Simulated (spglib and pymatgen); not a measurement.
Sr(SiPd)₆: orthorhombic, a = 8.0445 Å, b = 8.3170 Å, c = 12.1896 Å, α = 90.00°, β = 90.00°, γ = 90.00°.

### Question
Give the spacings of the planes (023) and (1 2 -2) and the angle between them.

### Answer
d(023) = 2.906 Å, d(1 2 -2) = 3.159 Å, angle between normals 80.8°; both lie in the zone [-10 3 -2].

### Question
Compute d for (2 -1 0) and (-1 0 3) and their interplanar angle.

### Answer
d(2 -1 0) = 3.621 Å, d(-1 0 3) = 3.627 Å, angle between normals 113.9°; both lie in the zone [-3 -6 -1].

### Question
Give the spacings of the planes (0 3 -2) and (1 0 -1) and the angle between them.

### Answer
d(0 3 -2) = 2.524 Å, d(1 0 -1) = 6.714 Å, angle between normals 76.8°; both lie in the zone [-3 -2 -3].

The structure is the DFT-relaxed one (GGA, GGA+U or r2SCAN) of Materials Project entry mp-1218917. Analysis: spglib and pymatgen, 0.01 Å.
